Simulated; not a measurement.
**Lattice and modes of HfO2 with Si on a share x of the Hf sites (tetragonal start)**

Aim: how do volume, mixing energy and zone-centre response change with x in HfO2 with Si on a share x of the Hf sites (tetragonal start)?

Program: an electronic-structure code. Level of theory: DFT PBEsol, scalar-relativistic, plane waves, PAW; PAW set soft_1. Results are calculated unless marked as measured.

The structure was built from a prototype and need not be the compound's stable phase.

## (1) The structure

Symmetry: P4_2/nmc, No. 137, tetragonal system. The conventional cell has a = 3.558 Å, b = 3.558 Å, c = 5.172 Å, α = 90.00°, β = 90.00°, γ = 90.00°. Nearest to O lie 4 Hf at 2.05 to 2.37 Å. Hf has 8 O at 2.05 to 2.37 Å nearest. Farther neighbours and most contacts between anions are not listed.

As a file:

```cif
data_structure
_symmetry_space_group_name_H-M 'P 1'
_symmetry_Int_Tables_number 1
_cell_length_a 5.0318
_cell_length_b 5.0318
_cell_length_c 5.1719
_cell_angle_alpha 90.000
_cell_angle_beta 90.000
_cell_angle_gamma 90.000
_cell_volume 130.95
loop_
_atom_site_label
_atom_site_type_symbol
_atom_site_fract_x
_atom_site_fract_y
_atom_site_fract_z
_atom_site_occupancy
O1 O 0.25000 0.25000 0.69721 1
O2 O 0.75000 0.75000 0.69721 1
O3 O 0.25000 0.75000 0.80279 1
O4 O 0.75000 0.25000 0.80279 1
O5 O 0.25000 0.75000 0.30279 1
O6 O 0.75000 0.25000 0.30279 1
O7 O 0.25000 0.25000 0.19721 1
O8 O 0.75000 0.75000 0.19721 1
Hf9 Hf 0.50000 0.00000 0.50000 1
Hf10 Hf 0.00000 0.50000 0.50000 1
Hf11 Hf 0.00000 0.00000 0.00000 1
Hf12 Hf 0.50000 0.50000 0.00000 1
```

## (2) First relaxation: x = 0

The cell for x = 0 and its atoms are relaxed from a typed start.

input.yaml

```yaml
crystal:
  lattice:
    - [3.55802, 3.55802, 0.0]
    - [-3.55802, 3.55802, 0.0]
    - [0.0, 0.0, 5.17186]
  atoms:
    - { symbol: O, position: [0.25, 0.25, 0.697208] }
    - { symbol: O, position: [0.75, 0.75, 0.697208] }
    - { symbol: O, position: [0.25, 0.75, 0.802792] }
    - { symbol: O, position: [0.75, 0.25, 0.802792] }
    - { symbol: O, position: [0.25, 0.75, 0.302792] }
    - { symbol: O, position: [0.75, 0.25, 0.302792] }
    - { symbol: O, position: [0.25, 0.25, 0.197208] }
    - { symbol: O, position: [0.75, 0.75, 0.197208] }
    - { symbol: Hf, position: [0.5, 0.0, 0.5] }
    - { symbol: Hf, position: [0.0, 0.5, 0.5] }
    - { symbol: Hf, position: [0.0, 0.0, 0.0] }
    - { symbol: Hf, position: [0.5, 0.5, 0.0] }
kpoints:
  mp_grid: { grid: [6, 6, 6] }
hamiltonian:
  xc: pbesol
  pseudopotentials: { kind: paw, paw: { folder: soft_1 }, xc_functional: pbe }
scf:
  occupations: { method: gaussian, width: 0.02 }
output:
  forces: true
  stress: true
  eigenvalues: true
relax:
  adjacent_minimum: "off"
  f_tol: 0.004
  max_steps: 80
  cell: { stress_tol: 0.04 }
```

Run with:

```console
$ dft run input.yaml --threads 8 --pin off --max-ram 20480MiB --backend cpu --events-out ev --progress --plain --runs-dir out
```

Numbers of over 12 decimals in the logs are rounded to 6 here.

Log:

```text
Engine: dft, aarch64-unknown-linux-gnu
Pseudopotentials: kind: paw
Pseudopotential: O, paw, valence charge 6, recommended cutoff 420 eV (normal), soft_1/O.paw
Pseudopotential: Hf, paw, valence charge 26, recommended cutoff 420 eV (normal), soft_1/Hf.paw
Functional definition: PBEsol
  exchange = pbesol_x
  correlation = pbesol_c
Crystal: 12 atoms, lattice volume = 130.946 Å³
[...]
- { symbol: O, position: [0.75, 0.250000, 0.799894] }
    - { symbol: O, position: [0.250000, 0.75, 0.299894] }
    - { symbol: O, position: [0.75, 0.250000, 0.299894] }
    - { symbol: O, position: [0.25, 0.25, 0.200106] }
    - { symbol: O, position: [0.75, 0.75, 0.200106] }
    - { symbol: Hf, position: [0.5, 0.0, 0.500000] }
    - { symbol: Hf, position: [0.0, 0.5, 0.500000] }
    - { symbol: Hf, position: [0, 0, 0] }
    - { symbol: Hf, position: [0.5, 0.5, 0] }
[key lines of the parts left out:]
SCF converged after 4 iterations
Free energy (F): -66903.715156 eV
Fermi energy:    16.062624 eV
P = ⅓ Tr σ = 0.0003 GPa (0.003 kbar)
```

The job ended after 32 s (8 threads of Arm Neoverse V2, shared host; peak memory 1 GiB).

The steps of the relaxation:

```tsv
step	energy less that of the first step (eV)	largest force component (eV/Å)	pressure (GPa)	volume (Å³)
1	0.0000	0.0939	1.98	130.95
2	-0.0035	0.0450	-0.29	131.99
3	-0.0050	0.0271	-0.17	131.85
4	-0.0069	0.0134	0.03	131.61
5	-0.0077	0.0003	0.00	131.50
6*	-0.0097	0.0005	0.03	131.50
7	-0.0097	0.0000	0.00	131.51
8*	-0.0097	0.0000	0.00	131.51
```

Relaxation steps marked * repeat the geometry before them on a plane-wave basis chosen anew for their cell, so energy and pressure can jump there.

Forces are held to the 32 operations that the run works with; a distortion that breaks them can't arise in this run.

```tsv
cell as run	before	after	change
a (Å)	5.032	5.045	+0.3 %
b (Å)	5.032	5.045	+0.3 %
c (Å)	5.172	5.167	-0.1 %
volume (Å³/atom)	10.91	10.96	+0.4 %
```

The atoms that moved most (Å, as changes of fractional coordinates times the final cell):

```tsv
atom	dx	dy	dz	length
O4	0.000	0.000	-0.015	0.015
O3	0.000	0.000	-0.015	0.015
O6	0.000	0.000	-0.015	0.015
O5	0.000	0.000	-0.015	0.015
O1	0.000	0.000	0.015	0.015
O2	0.000	0.000	0.015	0.015
O7	0.000	0.000	0.015	0.015
O8	0.000	0.000	0.015	0.015
```

This step gave:

```yaml
pressure: 2.50e-4 GPa
gap_on_the_k_mesh: 4.568 eV
volume_per_atom: 10.96 Å³
```

The relaxation ends at 10.96 Å³/atom.

## (3) A member of the series: x = 0

The relaxation for x = 0 is finished with tight tolerances.

input.yaml

```yaml
crystal:
  lattice:
    - [3.5675061945, 3.5675061945, 0.0]
    - [-3.5675061945, 3.5675061945, 0.0]
    - [0.0, 0.0, 5.1666818204]
  atoms:
    - { symbol: O, position: [0.25, 0.25, 0.7001059402] }
    - { symbol: O, position: [0.75, 0.75, 0.7001059402] }
    - { symbol: O, position: [0.25, 0.75, 0.7998940598] }
    - { symbol: O, position: [0.75, 0.25, 0.7998940598] }
    - { symbol: O, position: [0.25, 0.75, 0.2998940598] }
    - { symbol: O, position: [0.75, 0.25, 0.2998940598] }
    - { symbol: O, position: [0.25, 0.25, 0.2001059402] }
    - { symbol: O, position: [0.75, 0.75, 0.2001059402] }
    - { symbol: Hf, position: [0.5, 0.0, 0.5] }
    - { symbol: Hf, position: [0.0, 0.5, 0.5] }
    - { symbol: Hf, position: [0.0, 0.0, 0.0] }
    - { symbol: Hf, position: [0.5, 0.5, 0.0] }
kpoints:
  mp_grid: { grid: [6, 6, 6] }
hamiltonian:
  xc: pbesol
  pseudopotentials: { kind: paw, paw: { folder: soft_1 }, xc_functional: pbe }
scf:
  occupations: { method: fixed }
output:
  forces: true
  stress: true
  eigenvalues: true
relax:
  adjacent_minimum: "off"
  f_tol: 0.001
  max_steps: 60
  cell: { stress_tol: 0.01 }
```

Log:

```text
[...]
Crystal: 12 atoms, lattice volume = 131.514 Å³
Basis set: ecut = 420 eV, 2557 PW (Γ), exchange–correlation on 72×72×72 points (8 copies of the dense FFT grid, shifted against one another)
Bands: 92, of which v1, the nominal top of the filled ones, is band 76 counted from 1 (75 counted from 0)
Symmetry: 32 space group operations
[...]
k-points: 40 of 216
[...]
- { symbol: O, position: [0.75, 0.25, 0.7998940598] }
    - { symbol: O, position: [0.25, 0.75, 0.299894] }
    - { symbol: O, position: [0.75, 0.25, 0.299894] }
    - { symbol: O, position: [0.25, 0.25, 0.2001059402] }
    - { symbol: O, position: [0.75, 0.75, 0.2001059402] }
    - { symbol: Hf, position: [0.5, 0.0, 0.5] }
    - { symbol: Hf, position: [0.0, 0.5, 0.5] }
    - { symbol: Hf, position: [0.0, 0.0, 0.0] }
    - { symbol: Hf, position: [0.5, 0.5, 0.0] }
[key lines of the parts left out:]
SCF converged after 6 iterations
Free energy (F): -66903.715156 eV
Fermi energy:    13.778491 eV
P = ⅓ Tr σ = 0.0002 GPa (0.002 kbar)
```

The job ended after 10 s (8 threads; peak memory 1 GiB).

Little changed from the start: no atom moved by 0.005 Å and no cell edge by 0.1 %.

The largest force component left is 0.032 meV/Å.

## (4) Modes of this member: x = 0

The zone-centre modes follow for x = 0, with the response to a field. This cell is a multiple of the primitive cell of the parent lattice, whose zone-edge modes fold onto its centre.

input.yaml, as its differences from that of step 3:

```diff
@@ -26,9 +26,6 @@
 output:
-  forces: true
-  stress: true
   eigenvalues: true
-relax:
-  adjacent_minimum: "off"
-  f_tol: 0.001
-  max_steps: 60
-  cell: { stress_tol: 0.01 }
+phonons:
+  method: dfpt
+  dielectric: true
+  rigid_motions: translations
```

Log:

```text
[...]
Crystal: 12 atoms, lattice volume = 131.514 Å³
Basis set: ecut = 420 eV, 2557 PW (Γ), exchange–correlation on 72×72×72 points (8 copies of the dense FFT grid, shifted against one another)
Bands: 92, of which v1, the nominal top of the filled ones, is band 76 counted from 1 (75 counted from 0)
Symmetry: 32 space group operations
k-points: 112 of 216 (irreducible under 1 space group operation, time reversal used)
[...]
SCF iter   1: F=—  HF=-66906.364065 eV  |F-HF|=—  |Δ(HF+E_count)|=         —  Δρ=9.27e-2  dr2=8.55e0  ethr=3.10e-3  ⟨swp⟩=4.5  Hψ=28988  notcnv=0  defer=1061
[...]
SCF iter  11: F=-66903.715156 eV  HF=-66903.715156 eV  |F-HF|=8.73e-11  |Δ(HF+E_count)|=   1.94e-9  Δρ=2.50e-7  dr2=6.33e-11  ethr=1.00e-12  ⟨swp⟩=17.4  Hψ=81043  notcnv=0
SCF 1 converged in 11 iterations: F = -66903.715156 eV  dr2 = 6.33e-11
[...]
DFPT response loops at Γ: preconditioner auto → none (the input reference at scf.mixing.eps_inf says where Resta's filter doesn't serve); β = 0.50; Broyden in place of MSR1
── the response to a field inside a basis, on 6×6×6 k-points: an SCF that follows is theirs, and a resumed run solves both again ──
Bands: 77, of which v1, the nominal top of the filled ones, is band 76 counted from 1 (75 counted from 0)
k-points: 18 of 216
[...]
Eigensolver: Dense (18 Hₖ)
SCF iter   1: F=—  HF=-66903.448868 eV  |F-HF|=—  |Δ(HF+E_count)|=         —  Δρ=4.46e-4  dr2=4.44e-5  ethr=1.00e-1
[...]
SCF iter   5: F=-66903.448877 eV  HF=-66903.448877 eV  |F-HF|=8.57e-9  |Δ(HF+E_count)|=   1.24e-8  Δρ=5.20e-6  dr2=3.36e-8  ethr=3.71e-10
SCF 1 converged in 5 iterations: F = -66903.448877 eV  dr2 = 3.36e-8
[...]
SCF converged after 11 iterations
Free energy (F): -66903.715156 eV
[...]
Internal energy: -66903.715156 eV  (E = F + TS)
E sigma→0 (E₀):  -66903.715156 eV
Fermi energy:    13.778489 eV
[...]
--- Band table (eV; the first three rows and the last of 112) ---
  k-point 0: bands = [... 72 lower, 13.3362, 13.6548, 13.6949, 13.6949, 18.3467, 18.4000, 19.3313, 19.3313, ... 12 higher]
  k-point 1: bands = [... 72 lower, 13.5116, 13.5116, 13.7132, 13.7132, 18.4828, 18.4988, 19.4109, 19.4109, ... 12 higher]
  k-point 2: bands = [... 72 lower, 13.7116, 13.7116, 13.7487, 13.7487, 18.7186, 18.8922, 19.4517, 19.5535, ... 12 higher]
  k-point 111: bands = [... 72 lower, 12.7873, 12.7873, 12.7873, 12.7873, 18.9536, 18.9536, 18.9536, 18.9536, ... 12 higher]
--- Phonons (Γ-DFPT): 5 representative perturbations + reference, on 112 of 216 k-points (Σ response iterations 25) ---
  k mesh reduced under 1 symmetry operation, with k and −k counted as one. Each operation leaves every solved perturbation unchanged. A smaller set is not considered because the run solves the response to a homogeneous field
  ASR residual: 9.261e-5 → 0.000e0 eV/Å²; symmetrization residual: 2.967e-6 eV/Å²
  ASR residual per site (eV/Å²): 9.26e-5 9.26e-5 9.26e-5 9.26e-5 9.26e-5 9.26e-5 9.26e-5 9.26e-5 9.20e-5 9.20e-5 9.20e-5 9.20e-5
  Γ frequencies (cm⁻¹): 0.00 0.00 0.00 77.62 77.62 79.79 79.79 99.11 99.11 133.06 133.06 153.47 153.47 175.18 175.18 222.83 270.00 270.00 297.21 314.38 373.60 373.60 440.34 440.34 456.53 456.53 547.58 547.58 589.78 596.45 596.45 650.05 662.32 662.32 713.38 713.38
  ε∞ (high-frequency dielectric tensor):
        5.349448     0.000000     0.000000
        0.000000     5.349448     0.000000
        0.000000     0.000000     4.847563
  ε⁰ (static dielectric tensor: ions relaxed, cell fixed):
      115.192180    -0.000000    -0.000000
       -0.000000   115.192180     0.000000
       -0.000000     0.000000    17.977472
  ε⁰ − ε∞ (ionic part):
      109.842732    -0.000000    -0.000000
       -0.000000   109.842732     0.000000
       -0.000000     0.000000    13.129909
  softest optical mode at Γ: 77.62 cm⁻¹; the repairs (sum rule, projections) moved no ω² at Γ by more than (1.84 cm⁻¹)²
  Born effective charges Z* (e; rows j = field, columns β = displacement):
    site 0:
        -3.43933    0.00000    0.00000
         0.00000   -2.11076    0.00000
        -0.00000   -0.00000   -2.42526
    site 1:
        -3.43933    0.00000   -0.00000
         0.00000   -2.11076    0.00000
        -0.00000   -0.00000   -2.42526
    site 2:
        -3.43933    0.00000   -0.00000
        -0.00000   -2.11076    0.00000
         0.00000    0.00000   -2.42526
    site 3:
        -3.43933    0.00000    0.00000
         0.00000   -2.11076    0.00000
         0.00000    0.00000   -2.42526
    site 4:
        -2.11076   -0.00000   -0.00000
         0.00000   -3.43933   -0.00000
         0.00000   -0.00000   -2.42526
    site 5:
        -2.11076   -0.00000   -0.00000
         0.00000   -3.43933   -0.00000
         0.00000   -0.00000   -2.42526
    site 6:
        -2.11076   -0.00000    0.00000
        -0.00000   -3.43933    0.00000
        -0.00000   -0.00000   -2.42526
    site 7:
        -2.11076   -0.00000    0.00000
        -0.00000   -3.43933    0.00000
        -0.00000   -0.00000   -2.42526
    site 8:
         5.55010    0.00000   -0.00000
         0.00000    5.55010   -0.00000
         0.00000   -0.00000    4.85052
    site 9:
         5.55010   -0.00000   -0.00000
         0.00000    5.55010   -0.00000
         0.00000    0.00000    4.85052
    site 10:
         5.55010   -0.00000    0.00000
[...]
site 11:
[...]
Z* charge neutrality: 1.094e-2 e pre-enforcement
  solved inside a basis spanned on kpoints, on 6×6×6 k-points, taken by the longest dipole's decay: ε∞ is read to err by 1.8e-2, Z* by 1.4e-1 e (field_mesh: kpoints solves on kpoints); Z* is corrected for what the basis lacks
  optical modes at Γ without the LO–TO term, one row a degenerate level:
      ω (cm⁻¹)  modes    IR ((D/Å)²/amu)
[...]
optical modes at Γ + LO–TO along q̂ = [1.0000, 0.0000, 0.0000]:
      ω (cm⁻¹)  modes    IR ((D/Å)²/amu)
[...]
optical modes at Γ + LO–TO along q̂ = [0.0000, 1.0000, 0.0000]:
      ω (cm⁻¹)  modes    IR ((D/Å)²/amu)
[...]
optical modes at Γ + LO–TO along q̂ = [0.0000, 0.0000, 1.0000]:
      ω (cm⁻¹)  modes    IR ((D/Å)²/amu)
[...]
270.00      2             0.0000
        297.21      1             0.0000
        373.60      2             0.0000
        440.34      2             0.0000
        456.53      2           142.2081
        547.58      2             0.0000
        589.78      1             0.0000
        596.45      2             0.0000
        605.43      1            80.0186
        650.05      1             0.0000
        662.32      2             0.0000
        713.38      2             0.0000
```

The job ended after 4 min (8 threads; peak memory 5.4 GiB).

This step gave:

- sum-rule residual before enforcement: 9.26e-5 eV/Å²
- miss of the charge sum rule: 0.01094 e
- estimated error of the dielectric tensor: 0.01847
- estimated error of the Born charges: 0.1442 e
- mean high-frequency dielectric constant: 5.182
- largest Born charge (third of the trace): 5.317 e
- mean static dielectric constant: 82.79
- top of the zone-centre spectrum with the field: 713.4 cm⁻¹
- highest mode at the zone centre of this cell (no LO-TO term): 713.4 cm⁻¹
- lowest mode at the zone centre of this cell, translations apart: 77.62 cm⁻¹

Without the LO-TO term. Patterns of degenerate modes are one choice out of their space. Modes at Γ, with each element's share of the kinetic energy; the lowest 24 and highest 6 of 36:

```tsv
mode	frequency (cm⁻¹)	O %	Hf %
1	0.0	15	85
2	0.0	15	85
3	0.0	15	85
4	77.6	91	9
5	77.6	91	9
6	79.8	12	88
7	79.8	12	88
8	99.1	2	98
9	99.1	2	98
10	133.1	0	100
11	133.1	0	100
12	153.5	100	0
13	153.5	100	0
14	175.2	35	65
15	175.2	35	65
16	222.8	4	96
17	270.0	88	12
18	270.0	88	12
19	297.2	100	0
20	314.4	85	15
21	373.6	65	35
22	373.6	65	35
23	440.3	99	1
24	440.3	99	1
31	596.5	99	1
32	650.0	100	0
33	662.3	99	1
34	662.3	99	1
35	713.4	100	0
36	713.4	100	0
```

Displacements in mode 4 (77.6 cm⁻¹), the largest set to 1:
```
O1   0.00  1.00  0.00
O2   0.00  1.00  0.00
O3   0.00  1.00  0.00
O4   0.00  1.00  0.00
O5  -0.09  0.03  0.00
O6  -0.09  0.03  0.00
O7  -0.09  0.03  0.00
O8  -0.09  0.03  0.00
Hf9  0.01 -0.09  0.00
Hf10 0.01 -0.09  0.00
Hf11 0.01 -0.09  0.00
Hf12 0.01 -0.09  0.00
```

Displacements in mode 7 (79.8 cm⁻¹), the largest set to 1:
```
O1   0.01 -0.75  0.00
O2  -0.01  0.75  0.00
O3   0.48 -0.01  0.00
O4  -0.48  0.01  0.00
O5   0.75 -0.01  0.00
O6  -0.75  0.01  0.00
O7   0.01 -0.48  0.00
O8  -0.01  0.48  0.00
Hf9  0.00  0.00 -0.02
Hf10 0.00  0.00  0.02
Hf11 0.00  0.00 -1.00
Hf12 0.00  0.00  1.00
```

Levels of the cell without the LO-TO term. Infrared lines, with heights relative to the strongest:

```tsv
position (cm⁻¹)	relative intensity
78	54
80	0.0
99	0.0
133	0.0
154	0.0
175	0.0
223	0.0
270	0.0
297	0.0
314	56
374	0.0
440	0.0
456	100
548	0.0
590	0.0
596	0.0
650	0.0
662	0.0
713	0.0
```

Without the field, and with the three translations set apart, the lowest mode of the cell is real, 77.6 cm⁻¹, and the highest lies at 713.4 cm⁻¹.

## (5) First relaxation: x = 0.5

The cell for x = 0.5 and its atoms are relaxed from a typed start.

System of this step: HfSiO4. It takes space group P-4m2 (No. 115, tetragonal). Conventional cell: a = 3.451 Å, b = 3.451 Å, c = 5.017 Å, α = 90.00°, β = 90.00°, γ = 90.00°. Nearest to O lie 2 Si at 1.99 Å and 2 Hf at 2.30 Å. Nearest to O lie 2 Hf at 1.99 Å. Nearest to Si lie 4 O at 1.99 Å. Nearest to Hf lie 8 O at 1.99 to 2.30 Å. Farther neighbours and most contacts between anions are not listed.

input.yaml

```yaml
crystal:
  lattice:
    - [3.45128, 3.45128, 0.0]
    - [-3.45128, 3.45128, 0.0]
    - [0.0, 0.0, 5.01671]
  atoms:
    - { symbol: O, position: [0.25, 0.25, 0.697208] }
    - { symbol: O, position: [0.75, 0.75, 0.697208] }
    - { symbol: O, position: [0.25, 0.75, 0.802792] }
    - { symbol: O, position: [0.75, 0.25, 0.802792] }
    - { symbol: O, position: [0.25, 0.75, 0.302792] }
    - { symbol: O, position: [0.75, 0.25, 0.302792] }
    - { symbol: O, position: [0.25, 0.25, 0.197208] }
    - { symbol: O, position: [0.75, 0.75, 0.197208] }
    - { symbol: Si, position: [0.5, 0.0, 0.5] }
    - { symbol: Si, position: [0.0, 0.5, 0.5] }
    - { symbol: Hf, position: [0.0, 0.0, 0.0] }
    - { symbol: Hf, position: [0.5, 0.5, 0.0] }
kpoints:
  mp_grid: { grid: [6, 6, 6] }
hamiltonian:
  xc: pbesol
  pseudopotentials: { kind: paw, paw: { folder: soft_1 }, xc_functional: pbe }
scf:
  occupations: { method: gaussian, width: 0.02 }
output:
  forces: true
  stress: true
  eigenvalues: true
relax:
  adjacent_minimum: "off"
  f_tol: 0.004
  max_steps: 80
  cell: { stress_tol: 0.04 }
```

Log:

```text
[...]
Crystal: 12 atoms, lattice volume = 119.511 Å³
Basis set: ecut = 420 eV, 2373 PW (Γ), exchange–correlation on 72×72×72 points (8 copies of the dense FFT grid, shifted against one another)
Bands: 66, of which v1, the nominal top of the filled ones, is band 54 counted from 1 (53 counted from 0)
Symmetry: 16 space group operations
[...]
- { symbol: O, position: [0.75, 0.25, 0.814869] }
    - { symbol: O, position: [0.25, 0.75, 0.364050] }
    - { symbol: O, position: [0.75, 0.25, 0.364050] }
    - { symbol: O, position: [0.25, 0.25, 0.185131] }
    - { symbol: O, position: [0.75, 0.75, 0.185131] }
    - { symbol: Si, position: [0.5, 0, 0.5] }
    - { symbol: Si, position: [0, 0.5, 0.5] }
    - { symbol: Hf, position: [0, 0, -1.3966636579925035e-18] }
    - { symbol: Hf, position: [0.5, 0.5, -1.3966636579925035e-18] }
[key lines of the parts left out:]
SCF converged after 5 iterations
Free energy (F): -36939.117497 eV
Fermi energy:    12.387774 eV
P = ⅓ Tr σ = 0.0161 GPa (0.161 kbar)
```

The job ended after 62 s (8 threads; peak memory 0.78 GiB).

Step by step:

```tsv
step	energy less that of the first step (eV)	largest force component (eV/Å)	pressure (GPa)	volume (Å³)
1	0.0000	3.0080	-5.24	119.51
2	-1.2374	1.0163	-9.03	119.02
3	-1.7335	0.9929	-0.76	115.75
4	-1.9452	0.1887	2.91	116.80
5	-1.9610	0.0363	-0.39	118.96
6	-1.9622	0.0163	-0.05	118.82
7	-1.9625	0.0011	0.01	118.76
8*	-1.9903	0.0082	0.29	118.76
9	-1.9923	0.0038	0.09	119.25
10	-1.9919	0.0009	-0.02	119.38
11	-1.9920	0.0003	0.00	119.35
12*	-1.9943	0.0003	0.04	119.35
13	-1.9941	0.0006	0.01	119.40
14*	-1.9944	0.0006	0.02	119.40
```

Relaxation steps marked * repeat the geometry before them on a plane-wave basis chosen anew for their cell, so energy and pressure can jump there.

Forces are held to the 16 operations that the run works with; a distortion that breaks them can't arise in this run.

```tsv
cell as run	before	after	change
a (Å)	4.881	4.681	-4.1 %
b (Å)	4.881	4.681	-4.1 %
c (Å)	5.017	5.450	+8.6 %
volume (Å³/atom)	9.96	9.95	-0.1 %
```

The atoms that moved most (Å, as changes of fractional coordinates times the final cell):

```tsv
atom	dx	dy	dz	length
O6	0.000	0.000	0.334	0.334
O5	0.000	0.000	0.334	0.334
O1	0.000	0.000	-0.334	0.334
O2	0.000	0.000	-0.334	0.334
O4	0.000	0.000	0.066	0.066
O3	0.000	0.000	0.066	0.066
O7	0.000	0.000	-0.066	0.066
O8	0.000	0.000	-0.066	0.066
```

The relaxation ends at 9.95 Å³/atom.

[end of part 1 of 3]

[Logs are printed without paths, hosts, clocks, repeated set-up lines and the standing remarks that a program may print on its own settings, such as how far it seeks lower states.]

[Hosts, paths, dates, database ids (printed as entryN), source tags and the programs' standing remarks are cut or masked in the printed files.]
